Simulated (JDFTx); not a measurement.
An input for JDFTx (a modified build) (BeCl2 monolayer, CANDLE, water, 0.5 M NaCl; bohr, hartree) and the course of its log:

```
lattice \
  9.9042624890 0.0000000000 0.0000000000 \
  0.0000000000 10.0739221005 0.0000000000 \
  0.0000000000 0.0000000000 34.3930154682
coords-type Lattice
ion Be 0.7500000000 0.5000000000 0.0000000000 0
ion Be 0.2500000000 0.5000000000 0.0000000000 0
ion Cl 0.5000000000 0.2949118892 -0.0608747519 0
ion Cl 0.0000000000 0.7050881108 -0.0608747519 0
ion Cl 0.5000000000 0.7050881108 0.0608747519 0
ion Cl 0.0000000000 0.2949118892 0.0608747519 0
ion-species pseudo/be_pbe_v1.4.upf
ion-species pseudo/cl_pbe_v1.4.upf
elec-cutoff 20 100
elec-ex-corr gga-PBE
coulomb-interaction Slab 001
coulomb-truncation-embed 0 0 0
kpoint-folding 4 4 1
elec-smearing Fermi 0.003
elec-n-bands 24
target-mu -0.023520
electronic-scf nIterations 100 energyDiffThreshold 1e-07
fluid LinearPCM
pcm-variant CANDLE
fluid-solvent H2O
fluid-cation Na+ 0.5
fluid-anion Cl- 0.5
fluid-minimize nIterations 400 knormThreshold 1e-12
wavefunction read f0.wfns
elec-initial-eigenvals f0.eigenvals
elec-initial-fillings read f0.fillings
fluid-initial-state f0.fluidState
dump-name f0_u0.$VAR
dump End State Ecomponents EigStats BandEigs Forces ElecDensity IonicPositions Fillings Kpoints Dtot FluidDebug BoundCharge FluidDensity
```

```
[one cycle in 5 is shown, and the last three; fluid-solver lines are left out]
	FillingsUpdate:  mu: -0.023520000  nElectrons: 36.327183
SCF: Cycle:  0   G: -87.807269486232400   dG: -1.816e-03   |Residual|: 9.460e-03   |deigs|: 8.707e-09
	FillingsUpdate:  mu: -0.023520000  nElectrons: 36.192183
SCF: Cycle:  5   G: -87.807906083933233   dG: -8.022e-05   |Residual|: 4.804e-03   |deigs|: 3.020e-04
	FillingsUpdate:  mu: -0.023520000  nElectrons: 36.174968
SCF: Cycle: 10   G: -87.807735244423156   dG: +8.804e-05   |Residual|: 6.361e-03   |deigs|: 3.686e-04
	FillingsUpdate:  mu: -0.023520000  nElectrons: 36.381713
SCF: Cycle: 15   G: -87.809914070442019   dG: -6.860e-04   |Residual|: 6.389e-03   |deigs|: 7.230e-04
	FillingsUpdate:  mu: -0.023520000  nElectrons: 36.205961
SCF: Cycle: 20   G: -87.808121333156507   dG: +1.102e-05   |Residual|: 2.532e-03   |deigs|: 3.918e-04
	FillingsUpdate:  mu: -0.023520000  nElectrons: 36.258123
SCF: Cycle: 25   G: -87.808572624682853   dG: +2.489e-04   |Residual|: 3.081e-03   |deigs|: 3.607e-04
	FillingsUpdate:  mu: -0.023520000  nElectrons: 36.360886
SCF: Cycle: 30   G: -87.809573576887118   dG: -3.702e-04   |Residual|: 4.993e-03   |deigs|: 3.007e-04
	FillingsUpdate:  mu: -0.023520000  nElectrons: 36.225666
SCF: Cycle: 35   G: -87.808392488190719   dG: -1.060e-04   |Residual|: 3.049e-03   |deigs|: 4.279e-04
	FillingsUpdate:  mu: -0.023520000  nElectrons: 36.187970
SCF: Cycle: 40   G: -87.807858680414213   dG: +3.857e-04   |Residual|: 3.330e-03   |deigs|: 1.953e-03
	FillingsUpdate:  mu: -0.023520000  nElectrons: 37.290635
SCF: Cycle: 45   G: -87.831222524611150   dG: +8.059e-03   |Residual|: 1.731e-02   |deigs|: 1.336e-03
	FillingsUpdate:  mu: -0.023520000  nElectrons: 36.241224
SCF: Cycle: 50   G: -87.808381210133007   dG: -5.404e-04   |Residual|: 2.774e-03   |deigs|: 1.192e-03
	FillingsUpdate:  mu: -0.023520000  nElectrons: 36.168842
SCF: Cycle: 55   G: -87.807644526208946   dG: +1.311e-03   |Residual|: 3.607e-03   |deigs|: 2.394e-03
	FillingsUpdate:  mu: -0.023520000  nElectrons: 36.185490
SCF: Cycle: 60   G: -87.807757183209006   dG: +3.184e-04   |Residual|: 4.022e-03   |deigs|: 1.003e-03
	FillingsUpdate:  mu: -0.023520000  nElectrons: 36.447354
SCF: Cycle: 65   G: -87.810772528551553   dG: -2.551e-06   |Residual|: 5.906e-03   |deigs|: 6.414e-04
	FillingsUpdate:  mu: -0.023520000  nElectrons: 37.217598
SCF: Cycle: 70   G: -87.827463657869870   dG: -1.141e-02   |Residual|: 1.702e-02   |deigs|: 1.994e-03
	FillingsUpdate:  mu: -0.023520000  nElectrons: 36.186325
SCF: Cycle: 75   G: -87.807814966843964   dG: -1.223e-04   |Residual|: 3.708e-03   |deigs|: 6.775e-04
	FillingsUpdate:  mu: -0.023520000  nElectrons: 36.197787
SCF: Cycle: 80   G: -87.807760849024234   dG: +1.802e-04   |Residual|: 4.593e-03   |deigs|: 5.777e-04
	FillingsUpdate:  mu: -0.023520000  nElectrons: 36.226342
SCF: Cycle: 85   G: -87.808158221853432   dG: +1.423e-04   |Residual|: 3.441e-03   |deigs|: 5.963e-04
	FillingsUpdate:  mu: -0.023520000  nElectrons: 36.223252
SCF: Cycle: 90   G: -87.808129154913203   dG: +5.860e-05   |Residual|: 3.490e-03   |deigs|: 1.669e-04
	FillingsUpdate:  mu: -0.023520000  nElectrons: 37.491550
SCF: Cycle: 95   G: -87.835366492220544   dG: -2.755e-02   |Residual|: 2.264e-02   |deigs|: 7.266e-03
	FillingsUpdate:  mu: -0.023520000  nElectrons: 36.835480
SCF: Cycle: 97   G: -87.817953367472427   dG: +7.889e-03   |Residual|: 1.119e-02   |deigs|: 1.243e-03
	FillingsUpdate:  mu: -0.023520000  nElectrons: 36.655806
SCF: Cycle: 98   G: -87.814391428152987   dG: +3.562e-03   |Residual|: 8.514e-03   |deigs|: 1.705e-03
	FillingsUpdate:  mu: -0.023520000  nElectrons: 36.221437
SCF: Cycle: 99   G: -87.808025159124298   dG: +6.366e-03   |Residual|: 3.901e-03   |deigs|: 4.192e-03
SCF: None of the convergence criteria satisfied after 100 iterations.
IonicMinimize: Iter:   0  G: -87.808025159124298  |grad|_K:  0.000e+00
IonicMinimize: Converged (|grad|_K<1.000000e-04).
```

This run gave no converged result. The electronic loop ended without meeting its threshold, so the last energy, electron count and forces aren't results.
